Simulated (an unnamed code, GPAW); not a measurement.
# Ballistic transport through cyclohexane-1,4-dithiol between two Au chains, from relaxation to T(E), part 2 of 4

How well does cyclohexane-1,4-dithiol between two Au chains conduct once its atoms have relaxed, and how much do cheaper levels lose?

GPAW 26.7.0 and the unnamed code; unnamed-code plane waves; relaxation of the junction with the lead ends held; PAW set soft_1 (the session's first sound run).

So far. Step 2 (Relaxation): The relaxation lowered the energy of the cell by 1.87 eV.

## (3) Plane waves, PBE

A plane-wave run comes first: its basis does not favour the atoms, so it serves as the reference for the orbital bases.

This step: unnamed-code plane waves; Landauer transmission by layers, zero bias; PAW set soft_1 (unnamed code).

The input, input.yaml:

```yaml
crystal:
  lattice:
    - [12.7108962679, 0.0, 0.0]
    - [0.0, 13.4379377269, 0.0]
    - [0.0, 0.0, 36.6921795573]
  atoms:
    - { symbol: Au, position: [0.5, 0.5, 0.0354298931] }
    - { symbol: Au, position: [0.5, 0.5, 0.1062896794] }
    - { symbol: Au, position: [0.5, 0.5, 0.1771494656] }
    - { symbol: Au, position: [0.5, 0.5, 0.2480092518] }
    - { symbol: Au, position: [0.5458157722, 0.3998906052, 0.3055359646] }
    - { symbol: Au, position: [0.5657291157, 0.4819949201, 0.3683200842] }
    - { symbol: S, position: [0.6345524778, 0.5072464193, 0.4238140689] }
    - { symbol: H, position: [0.4263507329, 0.5706995279, 0.4548955891] }
    - { symbol: H, position: [0.5310872549, 0.6079659377, 0.4834625223] }
    - { symbol: C, position: [0.5503499812, 0.4604773975, 0.4610546972] }
    - { symbol: H, position: [0.500889155, 0.4006905456, 0.4498901897] }
    - { symbol: C, position: [0.4807813966, 0.5443433395, 0.4760604644] }
    - { symbol: H, position: [0.6790970471, 0.4773134606, 0.4989817107] }
    - { symbol: H, position: [0.6689578596, 0.3565816245, 0.4803452557] }
    - { symbol: C, position: [0.6224778333, 0.4190920476, 0.4909937375] }
    - { symbol: C, position: [0.4179214482, 0.5101121085, 0.509752183] }
    - { symbol: H, position: [0.3710832208, 0.5725287003, 0.5202873655] }
    - { symbol: H, position: [0.3618858038, 0.4514263843, 0.501755727] }
    - { symbol: C, position: [0.5596636339, 0.3851488606, 0.5246722009] }
    - { symbol: H, position: [0.5401089837, 0.5296239042, 0.5505239384] }
    - { symbol: C, position: [0.4907414756, 0.4693742331, 0.5397188159] }
    - { symbol: H, position: [0.508731128, 0.321869136, 0.5173781747] }
    - { symbol: H, position: [0.6139348779, 0.358444246, 0.5458280052] }
    - { symbol: S, position: [0.4043763608, 0.4246510317, 0.5766337267] }
    - { symbol: Au, position: [0.4719080832, 0.4489696492, 0.6323510055] }
    - { symbol: Au, position: [0.5576385709, 0.4083134508, 0.6938615959] }
    - { symbol: Au, position: [0.5, 0.5, 0.7519907482] }
    - { symbol: Au, position: [0.5, 0.5, 0.8228505344] }
    - { symbol: Au, position: [0.5, 0.5, 0.8937103206] }
    - { symbol: Au, position: [0.5, 0.5, 0.9645701069] }
kpoints:
  mp_grid: { grid: [1, 1, 2] }
hamiltonian:
  xc: pbe
  pseudopotentials: { kind: paw, paw: { folder: soft_1 } }
scf:
  occupations: { method: fermi_dirac, width: 0.1 }
output:
  transmission:
    leads: [[0, 1]]
    e_range: [-2, 2]
    de: 0.025
    kmesh: [1, 1]
    reduced_basis: true
  write_potential: true
  write_density: true
  volumetric_format: npy
  elf: true
```

Launch:

```console
$ dft run input.yaml --threads 4 --pin off --max-ram 8192MiB --backend cpu --events-out ev --progress --plain --runs-dir out
```

Numbers of over 12 decimals in the logs are rounded to 6 here.

The program printed:

```text
Engine: dft, aarch64-unknown-linux-gnu
Pseudopotentials: kind: paw
Pseudopotential: Au, paw, valence charge 19, recommended cutoff 420 eV (normal), soft_1/Au.paw
Pseudopotential: S, paw, valence charge 6, recommended cutoff 420 eV (normal), soft_1/S.paw
Pseudopotential: H, paw, valence charge 1, recommended cutoff 420 eV (normal), soft_1/H.paw
Pseudopotential: C, paw, valence charge 4, recommended cutoff 420 eV (normal), soft_1/C.paw
Functional definition: PBE
  parameter kappa = 0.804
  parameter beta = 0.066725
  exchange = pbe_x(kappa = kappa, mu = beta*pi^2/3)
  correlation = pbe_c(beta = beta)
Error: memory limit exceeded: the `transmission` phase of `transmission` needs 9.64 GiB against the run's memory maximum of 8.00 GiB; largest carriers: transmission 8.02 GiB, source scf tables 0.64 GiB, source scf state 0.63 GiB, unmodelled-tail allowance 0.36 GiB; the layers of output.transmission grow with the square of the cell's cross-section: a lower cutoff or a narrower output.transmission.e_range takes less, and so, most of all in a narrow cell, does a wider de; where no e_range is typed, a fill by count is planned with a gap of 40 thermal energies
with nothing else changed it takes a maximum of at least 9.65 GiB, with nothing to spare, and 10.61 GiB leaves up to a tenth: --max-ram 10.61GiB where that set the maximum, else more of the term that did, and with no share typed, where 10.61 GiB is over 0.88 of the host's memory or its container's limit, a share of 0.88 or more that holds the maximum too (--max-ram-frac F), where one does; The budget is ten elevenths [...]
`transmission` follows the SCF: where the deck gives it k-points, a mesh or a band count of its own, those are what to reduce (not on a resume, whose deck is fixed)
```

It took 1.5 s on 4 threads of Arm Neoverse V1, shared host; peak memory 0.46 GiB.

The run ended with an error.

The program's message: “Error: memory limit exceeded: the `transmission` phase of `transmission` needs 9.64 GiB against the run's memory maximum of 8.00 GiB; largest carriers: transmission 8.02 GiB, source scf tables 0.64 Gi …”

## (4) Double-zeta polarised basis

Localised orbitals split the wire into layers that couple to their neighbours alone, which is what the Green's function method needs; double zeta with polarisation is the usual level for numbers.

This step: GPAW LCAO, PAW setups; Landauer transmission from Green's functions with principal layers (ASE), zero bias (GPAW 26.7.0).

The input, run.py:

```python
import json
import numpy as np
from ase import Atoms
from ase.transport.calculators import TransportCalculator
from gpaw import GPAW, FermiDirac
from gpaw.lcao.tools import get_lcao_hamiltonian
from scipy.linalg import eigh

# The junction with lead layers at both ends, along the third cell vector
device = Atoms(
    ['Au', 'Au', 'Au', 'Au', 'Au', 'Au', 'S', 'H', 'H', 'C', 'H', 'C', 'H', 'H', 'C', 'C', 'H', 'H', 'C', 'H', 'C', 'H', 'H', 'S', 'Au', 'Au', 'Au', 'Au', 'Au', 'Au'],
    positions=[
        [6.35545, 6.71897, 1.30000],
        [6.35545, 6.71897, 3.90000],
        [6.35545, 6.71897, 6.50000],
        [6.35545, 6.71897, 9.10000],
        [6.93781, 5.37371, 11.21078],
        [7.19092, 6.47702, 13.51447],
        [8.06573, 6.81635, 15.55066],
        [5.41930, 7.66902, 16.69111],
        [6.75060, 8.16981, 17.73929],
        [6.99544, 6.18787, 16.91710],
        [6.36675, 5.38445, 16.50745],
        [6.11116, 7.31485, 17.46770],
        [8.63193, 6.41411, 18.30873],
        [8.50305, 4.79172, 17.62491],
        [7.91225, 5.63173, 18.01563],
        [5.31216, 6.85485, 18.70392],
        [4.71680, 7.69361, 19.09048],
        [4.59989, 6.06624, 18.41051],
        [7.11383, 5.17561, 19.25137],
        [6.86527, 7.11705, 20.19992],
        [6.23776, 6.30742, 19.80346],
        [6.46643, 4.32526, 18.98373],
        [7.80366, 4.81675, 20.02762],
        [5.13999, 5.70643, 21.15795],
        [5.99837, 6.03323, 23.20234],
        [7.08809, 5.48689, 25.45929],
        [6.35545, 6.71897, 27.59218],
        [6.35545, 6.71897, 30.19218],
        [6.35545, 6.71897, 32.79218],
        [6.35545, 6.71897, 35.39218]],
    cell=[[12.7109, 0.0, 0.0], [0.0, 13.43794, 0.0], [0.0, 0.0, 36.69218]],
    pbc=True)

# One principal layer of the lead: the first 3 atoms of the device
lead = Atoms(
    ['Au', 'Au', 'Au'],
    positions=[
        [6.35545, 6.71897, 1.30000],
        [6.35545, 6.71897, 3.90000],
        [6.35545, 6.71897, 6.50000]],
    cell=[[12.7109, 0.0, 0.0], [0.0, 13.43794, 0.0], [0.0, 0.0, 7.8]],
    pbc=True)

settings = dict(mode='lcao', basis='dzp', xc='PBE', h=0.2,
                occupations=FermiDirac(0.1), maxiter=250,
                mixer=dict(beta=0.1, nmaxold=8, weight=100.0),
                convergence=dict(density=0.0001))
energies = np.arange(-2, 2 + 1e-9, 0.025)
eta = 0.0001
n1, n2 = 1, 1
# k and -k transmit alike, so half of the mesh across the current serves
mesh = [(i, j) for i in range(n1) for j in range(n2) if (i, j) <= (-i % n1, -j % n2)]
weights = np.array([1 if (i, j) == (-i % n1, -j % n2) else 2 for i, j in mesh]) / (n1 * n2)


def ground_state(atoms, size, txt):
    atoms.calc = GPAW(kpts={'size': size, 'gamma': True}, symmetry={'tolerance': 1e-3}, txt=txt, **settings)
    atoms.get_potential_energy()
    return atoms.calc.get_fermi_level()


def blocks(atoms, fermi, points, nz, cells):
    """H - E_F S and S between cell 0 and the cells above it, at each point across the current."""
    kz = np.arange(nz) / nz
    calc = atoms.calc.fixed_density(kpts=[(*k, z) for k in points for z in kz], symmetry='off', txt=None)
    H, S = get_lcao_hamiltonian(calc)
    H = (H - fermi * S).reshape(len(H), len(points), nz, *S.shape[1:])
    S = S.reshape(H.shape[1:])
    phases = [np.exp(-2j * np.pi * kz * R) / nz for R in cells]
    return [(np.einsum('skzij,z->ksij', H, p), np.einsum('kzij,z->kij', S, p)) for p in phases]


def pair(a, b):
    return np.block([[a, b], [b.T.conj(), a]])


def count_channels(h, s, cells, nk=240):
    """Half the number of times that the lead's bands cross each energy, unfolded to its shortest repeat."""
    b = len(h) // cells
    bands = []
    for k in (np.arange(nk + 1) + 0.5) / nk:
        hk, sk = h[:b, :b].copy(), s[:b, :b].copy()
        for R in range(1, cells):
            phase, block = np.exp(2j * np.pi * k * R), slice(R * b, (R + 1) * b)
            hk += h[:b, block] * phase + (h[:b, block] * phase).T.conj()
            sk += s[:b, block] * phase + (s[:b, block] * phase).T.conj()
        w, u = eigh(sk)
        x = u[:, w > 1e-5] / w[w > 1e-5]**0.5  # drop near-dependent combinations
        bands.append(np.r_[eigh(x.T.conj() @ hk @ x, eigvals_only=True), [1e9] * (w <= 1e-5).sum()])
    below = np.array(bands)[:, :, None] < energies
    return (below[1:] != below[:-1]).sum((0, 1)) / 2


fermi_lead = ground_state(lead, (1, 1, 15), 'lead.txt')
fermi_device = ground_state(device, (1, 1, 2), 'device.txt')
T, channels, eigen, tail, misfit, shifts = [], [], [], 0.0, 0.0, []
for first in range(0, len(mesh), 123):
    points = [(i / n1, j / n2) for i, j in mesh[first:first + 123]]
    (H0k, S0k), (H1k, S1k), (H2k, _) = blocks(lead, fermi_lead, points, 5, range(3))
    [(Hk, Sk)] = blocks(device, fermi_device, points, 2, [0])
    tail = max(tail, abs(H2k).max())
    for H0, S0, H1, S1, H, S in zip(H0k, S0k, H1k, S1k, Hk, Sk):
        n = len(S0)
        # Shift the lead onto the potential of the device's first layer
        shift = ((H[:, 0, 0] - H0[:, 0, 0]) / S0[0, 0]).real.mean()
        shifts.append(shift)
        misfit = max(misfit, abs(H[:, :n, :n] - H0 - shift * S0).max())
        Tk, Ck, Ek = [], [], []
        for s in range(len(H)):
            t = s % len(H0)  # a lead without moments serves both spins
            h1, s1 = pair(H0[t] + shift * S0, H1[t] + shift * S1), pair(S0, S1)
            leads = dict(h1=h1, s1=s1, energies=energies, eta=eta, eta1=eta, eta2=eta)
            calc = TransportCalculator(h=H[s], s=S, eigenchannels=3, **leads)
            Tk.append(calc.get_transmission())
            Ek.append(np.sort(calc.eigenchannels_ne, axis=0)[::-1])
            Ck.append(count_channels(h1, s1, 6))
        T.append(Tk)
        channels.append(Ck)
        eigen.append(Ek)
T, channels = np.array(T), np.array(channels)
mean, open_channels = np.einsum('kse,k->se', T, weights), np.einsum('kse,k->se', channels, weights)

print(f'basis functions: device {len(S)}, principal layer {n}')
print(f'Fermi level: lead {fermi_lead:.4f} eV, device {fermi_device:.4f} eV; lead shifted by {np.mean(shifts):.4f} eV')
print(f'largest coupling past the next layer {tail:.2e} eV, largest misfit of the first layer {misfit:.3f} eV')
print('  E-E_F (eV)   ' + 'T (one spin)  channels')
for e, t, c in zip(energies, mean.T, open_channels.T):
    print(f'{e:10.3f}  ', *[f'{x:11.4e}' for x in t], *[f'{x:9.4f}' for x in c])

kT = 8.617333e-5 * 300
fine = np.linspace(energies[0], energies[-1], 4001)
both = np.exp(np.interp(fine, energies, np.log(np.maximum(mean.sum(0) * 2 / len(mean), 1e-30))))
fermi = lambda mu: 1 / (1 + np.exp(np.clip((fine - mu) / kT, -200, 200)))
slope = fermi(0) * (1 - fermi(0)) / kT
G = np.trapezoid(both * slope, fine) / 2
seebeck = -np.trapezoid(both * slope * fine, fine) / (2 * G * 300) * 1e6
print(f'conductance at 300 K: {G:.5g} G0 a cell; thermopower {seebeck:.4g} uV/K')
bias = [0.1, 0.2, 0.5, 1.0, 1.5, 2.0]
current = [38.74 * np.trapezoid(both * (fermi(V / 2) - fermi(-V / 2)), fine) for V in bias]
for V, I in zip(bias, current):
    print(f'current from the zero-bias T(E) at {V} V: {I:.5g} uA')
zero = abs(energies).argmin()
json.dump(dict(energies=energies.tolist(), T=mean.tolist(), channels=open_channels.tolist(), G=G, seebeck=seebeck,
               bias=bias, current=current, tail=tail, misfit=misfit, shift=np.mean(shifts), n_device=len(S), n_lead=n,
               fermi=[fermi_lead, fermi_device], energy=device.get_potential_energy(),
               moments=device.get_magnetic_moments().tolist(), mesh=mesh, weights=weights.tolist(),
               T_k=T[:, :, zero].tolist(), eigen=np.array(eigen[0]).tolist()), open('result.json', 'w'))
```

Launch:

```console
$ OMP_NUM_THREADS=1 OPENBLAS_NUM_THREADS=1 python run.py
```

The program printed:

```text
basis functions: device 334, principal layer 45
Fermi level: lead -5.2383 eV, device -4.7413 eV; lead shifted by -0.0140 eV
largest coupling past the next layer 2.46e-07 eV, largest misfit of the first layer 0.097 eV
  E-E_F (eV)   T (one spin)  [channel counts left out]
    -2.000    7.9932e-01
    -1.975    4.7789e-01
    -1.950    7.5982e-03
    -1.925    1.7039e-02
    -1.900    6.2337e-03
    -1.875    3.8756e-03
    -1.850    2.8681e-03
    -1.825    1.9968e-03
    -1.800    1.3860e-03
    -1.775    1.0191e-03
    -1.750    8.3596e-04
    -1.725    8.0590e-04
    -1.700    9.5764e-04
    -1.675    1.4639e-03
    -1.650    3.0923e-03
    -1.625    1.0768e-02
[...]
1.825    1.1363e-04
     1.850    1.1776e-04
     1.875    1.2225e-04
     1.900    1.2714e-04
     1.925    1.3246e-04
     1.950    1.3826e-04
     1.975    1.4459e-04
     2.000    1.5148e-04
conductance at 300 K: 0.16965 G0 a cell; thermopower 123.2 uV/K
current from the zero-bias T(E) at 0.1 V: 1.437 uA
current from the zero-bias T(E) at 0.2 V: 3.5037 uA
current from the zero-bias T(E) at 0.5 V: 13.086 uA
current from the zero-bias T(E) at 1.0 V: 18.109 uA
current from the zero-bias T(E) at 1.5 V: 18.199 uA
current from the zero-bias T(E) at 2.0 V: 18.25 uA
```

This step gave:

```
conductance                                    : 0.1697 G₀
largest coupling past the next principal layer : 2.46e-7 eV
largest misfit of the first principal layer    : 0.09683 eV
shift that aligns the lead                     : -0.01401 eV
basis functions of the junction                : 334
basis functions of a principal layer           : 45
transmission at the Fermi level (one spin)     : 0.1225
```

One spin. Table of transmission, zone mean by energy, zero at the Fermi level:

energy (eV), log10 transmission, zone mean and a bar from the least value:
```
   -2.000       -0.1 #############################
   -1.900       -2.2 ##############
   -1.800       -2.9 #########
   -1.700       -3.0 ########
   -1.600       -1.2 #####################
   -1.500       -0.3 ############################
   -1.450       -0.1 #############################
   -1.400       -1.9 ################
   -1.300       -2.0 ################
   -1.200       -0.4 ###########################
   -1.100       -1.5 ###################
   -1.000       -2.3 #############
   -0.900       -2.7 ##########
   -0.800       -3.2 #######
   -0.700       -3.0 ########
   -0.600       -2.5 ############
   -0.500       -1.9 ################
   -0.400       -1.2 #####################
   -0.300       -0.3 ############################
   -0.250        0.0 ##############################
   -0.200        0.0 ##############################
   -0.100       -0.2 #############################
    0.000       -0.9 #######################
    0.100       -1.7 ##################
    0.200       -2.3 #############
    0.300       -2.7 ##########
    0.400       -3.1 ########
    0.500       -3.3 ######
    0.600       -3.5 ####
    0.700       -3.7 ###
    0.800       -3.8 ##
    0.900       -3.9 #
    1.000       -4.0 #
    1.100       -4.0 
    1.200       -4.1 
    1.300       -4.1 
    1.400       -4.1 
    1.500       -4.1 
    1.600       -4.0 
    1.700       -4.0 #
    1.800       -4.0 #
    1.900       -3.9 #
    2.000       -3.8 ##
```

Not self-consistent under bias; the bias window is split evenly. Table of current through one cell, from the zero-bias transmission by bias:

| bias (V) | current through one cell, from the zero-bias transmission (μA) |
| --- | --- |
| 0.100 | 1.44 |
| 0.200 | 3.50 |
| 0.500 | 13.1 |
| 1.000 | 18.1 |
| 1.500 | 18.2 |
| 2.000 | 18.3 |

The transmission of the three most open eigenchannels by energy, zero at the Fermi level:

| energy (eV) | channel 1 | channel 2 | channel 3 |
| --- | --- | --- | --- |
| -2.000 | 0.799 | 1.2e-4 | 6.7e-7 |
| -1.800 | 9.9e-4 | 4.0e-4 | 8.0e-8 |
| -1.600 | 0.0642 | 0.00121 | 6.5e-10 |
| -1.400 | 0.0134 | 5.9e-4 | 5.0e-6 |
| -1.200 | 0.341 | 0.0455 | 7.0e-5 |
| -1.000 | 0.00428 | 0.00106 | 2.5e-5 |
| -0.800 | 6.0e-4 | 5.6e-5 | 2.0e-6 |
| -0.600 | 0.00300 | 4.5e-6 | 7.7e-8 |
| -0.400 | 0.0613 | 7.2e-7 | 5.6e-9 |
| -0.200 | 0.914 | 1.0e-7 | 2.3e-9 |
| 0.000 | 0.123 | 0 | 0 |
| 0.200 | 0.00546 | 0 | 0 |
| 0.400 | 8.7e-4 | 0 | 0 |
| 0.600 | 2.9e-4 | 0 | 0 |
| 0.800 | 1.5e-4 | 0 | 0 |
| 1.000 | 1.0e-4 | 0 | 0 |
| 1.200 | 8.4e-5 | 0 | 0 |
| 1.400 | 8.1e-5 | 0 | 0 |
| 1.600 | 8.9e-5 | 0 | 0 |
| 1.800 | 1.1e-4 | 0 | 0 |
| 2.000 | 1.5e-4 | 0 | 0 |

Couplings past the next layer reach 2.5e-7 eV, small enough to drop; the matrix elements of the cell's first layer differ from the bulk lead's by up to 0.097 eV. That layer keeps its own values in the calculation, and only beyond it is the lead taken as perfect. The Fermi levels of lead and junction count from different zeros of potential, one for each periodic cell; with both set to zero, the small remaining shift is what aligns them. Without spin-orbit coupling, which is large for these atoms, channel counts and T are those of the scalar-relativistic bands. By hand: G = 0.1697 × 77.48 μS = 13.1 μS, a resistance of 76.1 kΩ; at 0.1 V a linear junction would pass 1.31 μA, and the integral over the bias window gives 1.44 μA.

(Part 2 of 4 ends here.)

[Logs are printed without paths, hosts, clocks, repeated set-up lines and the standing remarks that a program may print on its own settings, such as how far it seeks lower states.]

[Hosts, paths, dates, database ids (printed as entryN), source tags and the programs' standing remarks are cut or masked in the printed files.]
